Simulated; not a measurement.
Worked example: self-consistent single point of FeCo (Pm-3m, 2 atoms in the cell) in the unnamed code.

Computed with PBE (plane waves, PAW; the unnamed code).

The change in words: lattice scaled by 0.98. Reference geometry:
```
FeCo
1.0
    2.83903     0.00000     0.00000
    0.00000     2.83903     0.00000
    0.00000     0.00000     2.83903
Fe Co
1 1
Direct
  0.00000   0.00000   0.00000
  0.50000   0.50000   0.50000
```
Moments meant for the start (each program seeds them in its own way; μB, in the order of the atoms Fe Co): 4.0 3.0.

Reference input (self-consistent single point, DFT, PBE, plane waves, default PAW files): basis.ecutwfc = 420 eV; kpoints.mp_grid.grid = 15 15 15; hamiltonian.xc = pbe; hamiltonian.pseudopotentials = {kind: paw} (the program's default PAW files); magnetization.spin_polarized = true; scf.occupations.method = gaussian; scf.occupations.width = 0.2 eV. This run's input differs from it in these lines:

```diff
@@ -2,5 +2,5 @@
   lattice:
-    - [2.839030, 0.000000, 0.000000]
-    - [0.000000, 2.839030, 0.000000]
-    - [0.000000, 0.000000, 2.839030]
+    - [2.782249, 0.000000, 0.000000]
+    - [0.000000, 2.782249, 0.000000]
+    - [0.000000, 0.000000, 2.782249]
   atoms:
```

The program printed (abridged):

```
SCF iter   1: F=—  HF=-9606.572869 eV  |F-HF|=—  |Δ(HF+E_count)|=         —  Δρ=1.68e-1 (↑1.68e-1 ↓6.59e-2)  dr2=2.52e0  dr2_m=2.29e0  M=4.675 μB ∫|m|=4.756 μB  β_m=0.30  ethr=3.10e-3  ⟨swp⟩=4.5  Hψ=20547  notcnv=0
Mixer restart at iter 1: flushing history
all-band conjugate gradients solve this SCF's bands
preconditioner: auto → none
   [... lines left out ...]
SCF iter  10: F=—  HF=-9606.716776 eV  |F-HF|=—  |Δ(HF+E_count)|=   5.79e-8  Δρ=1.82e-5 (↑6.60e-6 ↓1.82e-5)  dr2=7.02e-8  dr2_m=1.48e-8  M=4.398 μB ∫|m|=4.636 μB  β_m=0.92  ethr=2.16e-9  ⟨swp⟩=2.1  Hψ=9491  notcnv=0  defer=369
SCF iter  11: F=-9606.716776 eV  HF=-9606.716776 eV  |F-HF|=2.35e-10  |Δ(HF+E_count)|=   1.46e-9  Δρ=1.47e-6 (↑1.22e-6 ↓1.47e-6)  dr2=4.69e-10  dr2_m=6.70e-11  M=4.398 μB ∫|m|=4.636 μB  ethr=2.13e-10  ⟨swp⟩=6.1  Hψ=21305  notcnv=0
SCF 1 converged in 11 iterations: F = -9606.716776 eV  dr2 = 4.69e-10
Magnetization: 4.3977 μB (18.6989 up, 14.3011 down)
Absolute magnetization: 4.6371 μB (∫|ρ↑−ρ↓|, with the PAW one-centre terms)
Spin contamination: 0.0725 ħ² per cell (⟨S²⟩ above its minimum at these occupations)
Per-site moments (μB) at R_I (Å): [(2.6911009507614514, 0.9939180543822134), (1.794704977927545, 0.9939180543822134)]
Free energy (F): -9606.716776 eV
Internal energy: -9606.686261 eV  (E = F + TS)
E sigma→0 (E₀):  -9606.701518 eV
Entropy (-TS):   -0.030515 eV (-15.257 meV/atom)
Fermi energy:    19.840321 eV
--- Forces (eV/Å), atoms counted from 1 ---
  atom   1  Fe    -0.00000000     0.00000000     0.00000000
  atom   2  Co     0.00000000    -0.00000000    -0.00000000
--- Stress (GPa, compression-positive) ---
       14.768897       0.000000       0.000000
        0.000000      14.768897       0.000000
        0.000000       0.000000      14.768897
  P = ⅓ Tr σ = 14.7689 GPa (147.689 kbar)
  The stress holds the Pulay correction. Without it, at fixed plane waves, as pw.x and ABINIT print it: P = 14.6113 GPa
```

The run converged in 11 iterations. Against the reference run the free energy goes up by 32.0 meV/atom, the pressure goes from 1.21 to 14.77 GPa and the size of the net moment goes from 2.25 to 2.20 μB/atom.

The starting cell comes from a database of computed structures (which also holds hypothetical and non-ambient phases and stackings), without a prior relaxation at this level. For this run, on top of that: lattice scaled by 0.98. The magnetic order is the one reached from the typed start; others were not searched systematically. With a pressure of about 15 GPa the cell is away from its equilibrium volume at this level. The unnamed code's pressure includes its estimate of the finite-basis (Pulay) stress.

Keys are those of the unnamed code.
